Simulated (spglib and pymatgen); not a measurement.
**PrSI in Pbca**

Space group Pbca (No. 61); a = 7.121 Å, b = 14.489 Å, c = 7.353 Å, α = 90.00°, β = 90.00°, γ = 90.00°

```csv
atom,site,symmetry,x,y,z
Pr,8c,1,0.2578,0.4162,0.4708
S,8c,1,0.4986,0.0233,0.2579
I,8c,1,0.1787,0.2992,0.0961
```

Question: List all atoms of the conventional cell.

Answer: 24 atoms, in fractional coordinates:

| atom | x | y | z |
|---|---|---|---|
| Pr | 0.2422 | 0.5838 | 0.9708 |
| Pr | 0.2422 | 0.9162 | 0.4708 |
| Pr | 0.2578 | 0.0838 | 0.9708 |
| Pr | 0.2578 | 0.4162 | 0.4708 |
| Pr | 0.7422 | 0.5838 | 0.5292 |
| Pr | 0.7422 | 0.9162 | 0.0292 |
| Pr | 0.7578 | 0.0838 | 0.5292 |
| Pr | 0.7578 | 0.4162 | 0.0292 |
| S | 0.0014 | 0.5233 | 0.2579 |
| S | 0.0014 | 0.9767 | 0.7579 |
| S | 0.4986 | 0.0233 | 0.2579 |
| S | 0.4986 | 0.4767 | 0.7579 |
| S | 0.5014 | 0.5233 | 0.2421 |
| S | 0.5014 | 0.9767 | 0.7421 |
| S | 0.9986 | 0.0233 | 0.2421 |
| S | 0.9986 | 0.4767 | 0.7421 |
| I | 0.1787 | 0.2008 | 0.5961 |
| I | 0.1787 | 0.2992 | 0.0961 |
| I | 0.3213 | 0.7008 | 0.5961 |
| I | 0.3213 | 0.7992 | 0.0961 |
| I | 0.6787 | 0.2008 | 0.9039 |
| I | 0.6787 | 0.2992 | 0.4039 |
| I | 0.8213 | 0.7008 | 0.9039 |
| I | 0.8213 | 0.7992 | 0.4039 |

Structure: Materials Project mp-1209328, relaxed with DFT. By spglib and pymatgen, symprec 0.01 Å.
